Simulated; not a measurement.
# The 1T-MgBrI bilayer (AA) between two gates

How do the bands of the 1T-MgBrI bilayer (AA) follow a displacement field between two gates?

Main program and level: unnamed code; plane-wave DFT, r2SCAN-D4, built-in PAW.

Most raw output is cut from this account.

## Step 1: Starting point

The cell holds 6 atoms: 2 I, 2 Mg and 2 Br. Cell: a = 4.040 Å, b = 4.040 Å, c = 47.569 Å, α = 90.0°, β = 90.0°, γ = 120.0°. Regions: layer 1: 1T-MgBrI, 3 atoms (1 I, 1 Mg and 1 Br); layer 2: 1T-MgBrI, 3 atoms (1 I, 1 Mg and 1 Br). Vacuum lies along c.

## Step 2: Relaxation

The starting cell is a guess, so the in-plane lattice and the atoms are relaxed first, with the slab cut off from its images along the normal.

Input file input.yaml:

```yaml
crystal:
  lattice:
    - [4.04, 0.0, 0.0]
    - [-2.02, 3.4987426313, 0.0]
    - [0.0, 0.0, 47.5691179227]
  atoms:
    - { symbol: I, position: [0.6666666667, 0.3333333333, 0.4130831274] }
    - { symbol: Mg, position: [0.0, 0.0, 0.4436860292] }
    - { symbol: Br, position: [0.3333333333, 0.6666666667, 0.4658391816] }
    - { symbol: I, position: [0.6666666667, 0.3333333333, 0.5341608184] }
    - { symbol: Mg, position: [0.0, 0.0, 0.5647637202] }
    - { symbol: Br, position: [0.3333333333, 0.6666666667, 0.5869168726] }
  periodic: [true, true, false]
kpoints:
  mp_grid: { grid: [12, 12, 1] }
hamiltonian:
  xc: r2scan
  dispersion: d4
scf:
  occupations: { method: fermi_dirac, width: 0.05 }
  convergence: { dr2_threshold: 1.0e-09 }
relax:
  f_tol: 0.004
  max_steps: 90
  cell: {}
output:
  write_potential: true
  write_density: true
  volumetric_format: npy
```

Command:

```bash
dft run input.yaml --threads 4 --pin off --max-ram 12288MiB --backend cpu --events-out ev --progress --plain --runs-dir out
```

The job ended after 4.2 min (4 threads of Arm Neoverse V2, shared host; peak memory 2.2 GiB).

The steps of the relaxation:

| step | energy less that of the first step (eV) | largest force component (eV/Å) | volume (Å³) |
| --- | --- | --- | --- |
| 1 | 0.0000 | 2.3185 | 672.39 |
| 2 | -1.0363 | 0.8734 | 679.96 |
| 3 | -1.2176 | 0.3979 | 681.79 |
| 4 | -1.2953 | 0.1964 | 678.45 |
| 5 | -1.3176 | 0.0848 | 672.52 |
| 6 | -1.3217 | 0.0235 | 667.92 |
| 7 | -1.3224 | 0.0055 | 665.23 |
| 8 | -1.3225 | 0.0029 | 664.70 |
| 9* | -1.3222 | 0.0029 | 664.70 |

Relaxation steps marked * repeat the geometry before them on a plane-wave basis chosen anew for their cell, so energy and pressure can jump there.

The run keeps the 6 symmetry operations that it works with, so distortions that break them were not tested.

| cell as run | before | after | change |
| --- | --- | --- | --- |
| a (Å) | 4.040 | 4.017 | -0.6 % |
| b (Å) | 4.040 | 4.017 | -0.6 % |

The atoms that moved most (Å, along periodic axes as changes of fractional coordinates times the final cell, across vacuum about the mean position):

| atom | dx | dy | dz | length |
| --- | --- | --- | --- | --- |
| Br6 | 0.000 | 0.000 | 0.790 | 0.790 |
| I1 | 0.000 | 0.000 | -0.751 | 0.751 |
| Mg2 | 0.000 | 0.000 | -0.485 | 0.485 |
| Mg5 | 0.000 | 0.000 | 0.410 | 0.410 |
| I4 | 0.000 | 0.000 | 0.143 | 0.143 |
| Br3 | 0.000 | 0.000 | -0.107 | 0.107 |

The relaxed structure:

```xyz
6
Lattice="4.0169 0.0000 0.0000 -2.0084 3.4787 0.0000 0.0000 0.0000 47.5691" Properties=species:S:1:pos:R:3
I     2.0084    1.1596   18.8985
Mg    0.0000    0.0000   20.6212
Br    0.0000    2.3191   22.0530
I     2.0084    1.1596   25.5525
Mg    0.0000    0.0000   27.2751
Br    0.0000    2.3191   28.7089
```

This step gave:

```
gap on the k-mesh : 4.171 eV
```

The lattice constant a goes from 4.040 to 4.017 Å.

## Step 3: Gated layer, displacement field 0

The slab is cut off from its images along the normal. Two sheets of opposite charge stand for the gates, so the stack stays neutral in a displacement field; barriers ahead of the sheets keep electrons from leaking to them. The uncharged case sets the zero.

The cell differs from the one that the last finished run ended in (c 47.569 → 48.110 Å).

Input file input.yaml:

```yaml
crystal:
  lattice:
    - [4.0168551219, 0.0, 0.0]
    - [-2.0084275609, 3.4786985789, 0.0]
    - [0.0, 0.0, 48.1104345067]
  atoms:
    - { symbol: I, position: [0.6666666667, 0.3333333333, 0.3980425493] }
    - { symbol: Mg, position: [0.0, 0.0, 0.433850376] }
    - { symbol: Br, position: [0.3333333333, 0.6666666667, 0.4636106208] }
    - { symbol: I, position: [0.6666666667, 0.3333333333, 0.5363489416] }
    - { symbol: Mg, position: [0.0, 0.0, 0.5721546842] }
    - { symbol: Br, position: [0.3333333333, 0.6666666667, 0.6019574507] }
  periodic: [true, true, false]
  symmetry: { detect: true }
kpoints:
  mp_grid: { grid: [24, 24, 1] }
  band_path:
    path: [[0, 0, 0], [0.5, 0, 0], [0.33333333, 0.33333333, 0], [0, 0, 0]]
    npoints: 16
hamiltonian:
  xc: r2scan
  dispersion: d4
scf:
  occupations: { method: fermi_dirac, width: 0.02585 }
  convergence: { dr2_threshold: 1.0e-10 }
output:
  forces: true
  eigenvalues: true
  dos: { projected: true, e_range: [-3, 3], de: 0.01 }
  write_potential: true
  write_density: true
  volumetric_format: npy
  elf: true
external_charges:
  - { charge: 0, barrier: 10, axis: 3, height: 33.46, sigma: 0.25 }
  - { charge: 0, barrier: 10, axis: 3, height: 14.65, sigma: 0.25 }
```

The job ended after 2.6 min (4 threads; peak memory 3.1 GiB; 10 min of CPU time).

This step gave:

```
gap on the k-mesh                                                                   : 4.175 eV
gap along the path                                                                  : 4.175 eV
smallest direct gap along the path                                                  : 4.175 eV
gap, the smaller of path and mesh                                                   : 4.175 eV
potential beyond the upper barrier and gate, less the barrier, from the Fermi level : 4.432 eV
```

Running mean over a fixed 2.5 Å (it still follows the layers) of the planar mean; beyond a gate it holds the 10 eV model barrier. The electron's electrostatic potential energy less the Fermi level by z:

| z (Å) | electron's electrostatic potential energy less the Fermi level (eV) |
| --- | --- |
| 4 | 14.4 |
| 5 | 14.4 |
| 6 | 14.4 |
| 7 | 14.4 |
| 8 | 14.4 |
| 9 | 14.4 |
| 10 | 14.4 |
| 11 | 14.4 |
| 12 | 14.4 |
| 13 | 14.4 |
| 14 | 12.0 |
| 15 | 8.02 |
| 16 | 4.64 |
| 17 | 3.86 |
| 18 | 1.37 |
| 19 | -1.52 |
| 20 | -4.06 |
| 21 | -5.47 |
| 22 | -5.44 |
| 23 | -1.76 |
| 24 | 1.82 |
| 25 | 0.344 |
| 26 | -2.50 |
| 27 | -4.29 |
| 28 | -6.09 |
| 29 | -3.99 |
| 30 | -0.0883 |
| 31 | 4.01 |
| 32 | 4.55 |
| 33 | 7.62 |
| 34 | 11.6 |
| 35 | 14.4 |
| 36 | 14.4 |
| 37 | 14.4 |
| 38 | 14.4 |
| 39 | 14.4 |
| 40 | 14.4 |
| 41 | 14.4 |
| 42 | 14.4 |
| 43 | 14.4 |
| 44 | 14.4 |

Table of density of states by energy, zero at the Fermi level of the run, which the smearing sets inside the gap; read off at these points:

energy (eV), density of states (states/eV a cell) and a bar:
```
    -3.00       7.53 ##############################
    -2.89       6.53 ##########################
    -2.80       4.84 ###################
    -2.60       3.01 ############
    -2.40       2.40 ##########
    -2.20       2.13 ########
    -2.00       0.00 
    -1.80       0.00 
    -1.60       0.00 
    -1.40       0.00 
    -1.20       0.00 
    -1.00       0.00 
    -0.80       0.00 
    -0.60       0.00 
    -0.40       0.00 
    -0.20       0.00 
     0.00       0.00 
     0.20       0.00 
     0.40       0.00 
     0.60       0.00 
     0.80       0.00 
     1.00       0.00 
     1.20       0.00 
     1.40       0.00 
     1.60       0.00 
     1.80       0.00 
     2.00       0.00 
     2.20       0.20 #
     2.40       2.06 ########
     2.60       2.47 ##########
     2.80       2.95 ############
     3.00       5.65 ######################
```

Projected DOS per atom over height of the atomic layer and energy from the Fermi level. Layers: I Mg Br I Mg Br from below.

Values in states/eV, 22 rows by 6 columns, each cell a mean:
```
0.19 0.85 0.17 0.19 0.85 0.17
0.13 0.62 0.12 0.13 0.61 0.12
0.05 0.28 0.05 0.04 0.24 0.04
0.01 0.02 0.00 0.00 0.02 0.00
0.00 0.00 0.00 0.00 0.00 0.00
0.00 0.00 0.00 0.00 0.00 0.00
0.00 0.00 0.00 0.00 0.00 0.00
0.00 0.00 0.00 0.00 0.00 0.00
0.00 0.00 0.00 0.00 0.00 0.00
0.00 0.00 0.00 0.00 0.00 0.00
0.00 0.00 0.00 0.00 0.00 0.00
0.00 0.00 0.00 0.00 0.00 0.00
0.00 0.00 0.00 0.00 0.00 0.00
0.00 0.00 0.00 0.00 0.00 0.00
0.00 0.00 0.00 0.00 0.00 0.00
0.00 0.00 0.00 0.00 0.00 0.00
0.00 0.00 0.00 0.00 0.00 0.00
0.00 0.00 0.00 0.00 0.00 0.00
0.19 0.00 0.00 0.24 0.00 0.00
1.08 0.00 0.03 1.08 0.00 0.03
1.41 0.00 0.09 1.43 0.00 0.07
2.32 0.01 0.47 2.56 0.01 0.37
```
Columns: height of the atomic layer (Å) from 19.1 to 29.0 (not evenly spaced); rows upwards: energy from the Fermi level (eV) from -2.98 to 2.97.

Electronic bands along the path, in eV, zero at the Fermi level of the run, which the smearing sets inside the gap:

| point | band 31 | band 32 | band 33 | band 34 | band 35 | band 36 | band 37 | band 38 |
| --- | --- | --- | --- | --- | --- | --- | --- | --- |
| Γ | -2.13 | -2.13 | -2.11 | -2.11 | 2.06 | 2.54 | 3.68 | 3.77 |
| halfway | -3.30 | -3.01 | -2.54 | -2.50 | 3.06 | 3.21 | 3.94 | 4.22 |
| M | -3.32 | -3.25 | -2.88 | -2.83 | 2.29 | 2.36 | 3.80 | 3.96 |
| halfway | -3.43 | -3.36 | -3.25 | -3.14 | 2.86 | 2.91 | 4.58 | 4.80 |
| K | -3.78 | -3.48 | -3.34 | -3.10 | 3.00 | 3.40 | 4.61 | 5.19 |
| halfway | -3.30 | -3.10 | -2.84 | -2.81 | 3.42 | 3.49 | 4.40 | 4.63 |
| Γ | -2.13 | -2.13 | -2.11 | -2.11 | 2.06 | 2.54 | 3.68 | 3.77 |

Valence density in the ca plane at fractional y = 0.000, with atoms of Mg within 0.2 Å of it. It is the smooth field of the valence electrons, not physical close to the nuclei.

Values in e/Å³, 6 rows by 16 columns, each cell a mean:
```
 0  0  0  0  0  0  0  6  0  0  0  0  0  3  4  0
 0  0  0  0  0  0  0  0  0  0  0  0  0  0  0  0
 0  0  0  0  0  0  0  0  0  0  0  0  0  0  0  0
 0  0  0  0  0  0  0  0  0  0  0  0  0  0  0  0
 0  0  0  0  0  0  0  0  0  0  0  0  0  0  0  0
 0  0  0  0  0  0  1 12  0  0  0  0  0  5  8  0
```
Columns run along c (16.0 Å, from fractional 0.28 to 0.62 of the cell), rows up along a (4.0 Å). Atoms in or near the plane, at fractional coordinates: Mg at (0.43, 0.00), Mg at (0.57, 0.00).

ELF in the ca plane at fractional y = 0.000, with atoms of Mg within 0.2 Å of it. It is the smooth field of the valence electrons, not physical close to the nuclei.

Ten even steps from '0' (0.00) to '9' (0.78), each cell a mean:
```
00000000000000001024451000000000001014452000
00000000000001234202310221000001233311320122
00000000000235678730014665310024677751002666
00000000002478999962137998620047999974126898
00000000013689999972148999830059999984127999
00000000014789999972148999830059999984127999
00000000013589999972148999730048999984127999
00000000001357889851026887510036889862015787
00000000000023456410101443100012456520101343
00000000000000112114540010000000012103541010
00000000000000000034351000000000000015343000
```
Columns run along c (16.0 Å, from fractional 0.28 to 0.62 of the cell), rows up along a (4.0 Å). Atoms in or near the plane, at fractional coordinates: Mg at (0.43, 0.00), Mg at (0.57, 0.00).

Electrostatic potential energy in the ca plane at fractional y = 0.000, with atoms of Mg within 0.2 Å of it. With pseudopotentials it is smooth inside the atoms' cores, unlike the true potential.

Ten even steps from '0' (-42 eV) to '9' (10 eV), each cell a mean:
```
99999999888888888777764000257777788777775200
99999999888888887777776412567777888777776422
99999999888888887777776655677777787777777655
99999999888888877777677777777777787777677777
99999999888888877766667777777777777776667777
99999999888888877766667777776777777776667777
99999999888888877776667777777777777776667777
99999999888888887777777666677777787777777666
99999999888888887777776544567777887777776544
99999999888888888777765200367777788777776300
99999999888888888777764000156777788777765100
```
Columns run along c (16.0 Å, from fractional 0.25 to 0.58 of the cell; values clipped at the 3rd and 97th percentile), rows up along a (4.0 Å). Atoms in or near the plane, at fractional coordinates: Mg at (0.43, 0.00), Mg at (0.57, 0.00).

The gap, the smaller of path and mesh, is 4.175 eV.

## Step 4: Gated layer, displacement field 0.905 V/nm

Changes to input.yaml since step 3:

```diff
@@ -28,3 +28,2 @@
   eigenvalues: true
-  dos: { projected: true, e_range: [-3, 3], de: 0.01 }
   write_potential: true
@@ -32,5 +31,6 @@
   volumetric_format: npy
-  elf: true
 external_charges:
   - { charge: 0, barrier: 10, axis: 3, height: 33.46, sigma: 0.25 }
+  - { charge: -0.006987, axis: 3, height: 34.96, sigma: 0.5 }
   - { charge: 0, barrier: 10, axis: 3, height: 14.65, sigma: 0.25 }
+  - { charge: 0.006987, axis: 3, height: 13.15, sigma: 0.5 }
```

Elapsed: 2.5 min, on 4 threads; peak memory 3 GiB.

Numbers from this step:

| Item | Value |
| --- | --- |
| gap on the k-mesh | 4.101 eV |
| gap along the path | 4.101 eV |
| smallest direct gap along the path | 4.101 eV |
| gap, the smaller of path and mesh | 4.101 eV |
| potential beyond the upper barrier and gate, less the barrier, from the Fermi level | 4.990 eV |

The electronic bands at the labelled points (eV, zero at the Fermi level of the run, which the smearing sets inside the gap):

| point | band 31 | band 32 | band 33 | band 34 | band 35 | band 36 | band 37 | band 38 |
| --- | --- | --- | --- | --- | --- | --- | --- | --- |
| Γ | -2.27 | -2.27 | -2.07 | -2.07 | 2.03 | 2.56 | 3.55 | 3.81 |
| halfway | -3.35 | -3.00 | -2.67 | -2.46 | 2.99 | 3.25 | 3.86 | 4.24 |
| M | -3.44 | -3.21 | -3.00 | -2.80 | 2.19 | 2.40 | 3.76 | 3.92 |
| halfway | -3.54 | -3.41 | -3.27 | -3.13 | 2.77 | 2.95 | 4.55 | 4.70 |
| K | -3.83 | -3.46 | -3.42 | -3.11 | 2.96 | 3.39 | 4.54 | 5.17 |
| halfway | -3.38 | -3.12 | -2.92 | -2.79 | 3.33 | 3.54 | 4.34 | 4.52 |
| Γ | -2.27 | -2.27 | -2.07 | -2.07 | 2.03 | 2.56 | 3.55 | 3.81 |

The gap, the smaller of path and mesh, is 4.101 eV.

## Step 5: Gated layer, displacement field 1.81 V/nm

Changes to input.yaml since step 4:

```diff
@@ -33,4 +33,4 @@
   - { charge: 0, barrier: 10, axis: 3, height: 33.46, sigma: 0.25 }
-  - { charge: -0.006987, axis: 3, height: 34.96, sigma: 0.5 }
+  - { charge: -0.013973, axis: 3, height: 34.96, sigma: 0.5 }
   - { charge: 0, barrier: 10, axis: 3, height: 14.65, sigma: 0.25 }
-  - { charge: 0.006987, axis: 3, height: 13.15, sigma: 0.5 }
+  - { charge: 0.013973, axis: 3, height: 13.15, sigma: 0.5 }
```

Elapsed: 2.6 min, on 4 threads; peak memory 3 GiB.

The gap, the smaller of path and mesh, is 3.997 eV.

## Step 6: Gated layer, displacement field 2.71 V/nm

Changes to input.yaml since step 5:

```diff
@@ -33,4 +33,4 @@
   - { charge: 0, barrier: 10, axis: 3, height: 33.46, sigma: 0.25 }
-  - { charge: -0.013973, axis: 3, height: 34.96, sigma: 0.5 }
+  - { charge: -0.02096, axis: 3, height: 34.96, sigma: 0.5 }
   - { charge: 0, barrier: 10, axis: 3, height: 14.65, sigma: 0.25 }
-  - { charge: 0.013973, axis: 3, height: 13.15, sigma: 0.5 }
+  - { charge: 0.02096, axis: 3, height: 13.15, sigma: 0.5 }
```

Wall time 2.7 min (4 threads); peak memory 3 GiB.

The gap, the smaller of path and mesh, is 3.876 eV.

## Step 7: Gated layer, displacement field 3.62 V/nm

Changes to input.yaml since step 6:

```diff
@@ -28,2 +28,3 @@
   eigenvalues: true
+  dos: { projected: true, e_range: [-3, 3], de: 0.01 }
   write_potential: true
@@ -31,6 +32,7 @@
   volumetric_format: npy
+  elf: true
 external_charges:
   - { charge: 0, barrier: 10, axis: 3, height: 33.46, sigma: 0.25 }
-  - { charge: -0.02096, axis: 3, height: 34.96, sigma: 0.5 }
+  - { charge: -0.027947, axis: 3, height: 34.96, sigma: 0.5 }
   - { charge: 0, barrier: 10, axis: 3, height: 14.65, sigma: 0.25 }
-  - { charge: 0.02096, axis: 3, height: 13.15, sigma: 0.5 }
+  - { charge: 0.027947, axis: 3, height: 13.15, sigma: 0.5 }
```

Elapsed: 2.7 min, on 4 threads; peak memory 3.1 GiB.

The gap, the smaller of path and mesh, is 3.743 eV.

## Step 8: Gated layer, displacement field -1.81 V/nm

Changes to input.yaml since step 7:

```diff
@@ -35,4 +35,4 @@
   - { charge: 0, barrier: 10, axis: 3, height: 33.46, sigma: 0.25 }
-  - { charge: -0.027947, axis: 3, height: 34.96, sigma: 0.5 }
+  - { charge: 0.013973, axis: 3, height: 34.96, sigma: 0.5 }
   - { charge: 0, barrier: 10, axis: 3, height: 14.65, sigma: 0.25 }
-  - { charge: 0.027947, axis: 3, height: 13.15, sigma: 0.5 }
+  - { charge: -0.013973, axis: 3, height: 13.15, sigma: 0.5 }
```

Wall time 2.8 min (4 threads); peak memory 3.1 GiB; 11 min of CPU time.

(Continued in part 2 of 2.)

[Logs are printed without paths, hosts, clocks, repeated set-up lines and the standing remarks that a program may print on its own settings, such as how far it seeks lower states.]

[Hosts, paths, dates, database ids (printed as entryN), source tags and the programs' standing remarks are cut or masked in the printed files.]

[Maps of the electrostatic potential energy from the program leave out the sawtooth potential of an applied field or a dipole correction, so their vacuum need not be flat; planar profiles and work functions include it.]
